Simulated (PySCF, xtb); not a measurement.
BH₃Na, SMILES [Na][BH3-], charge -1.

Harmonic wavenumbers (cm⁻¹) from GFN2-xTB (xtb 6.7.1) at its own minimum, in rising order: 201, 372, 373, 953, 1234, 1235, 1969, 1971, 2088.

Task: What does PySCF with PBE-D3(BJ)/def2-TZVPD give at its own minimum? (The exact figures need the calculation; the answer reports its results.)

Result: 164, 286, 286, 709, 1099, 1099, 2405, 2509, 2509. Paired by order, the mean absolute difference is 236 cm⁻¹ and the zero-point energies are 14.9 and 15.8 kcal/mol.
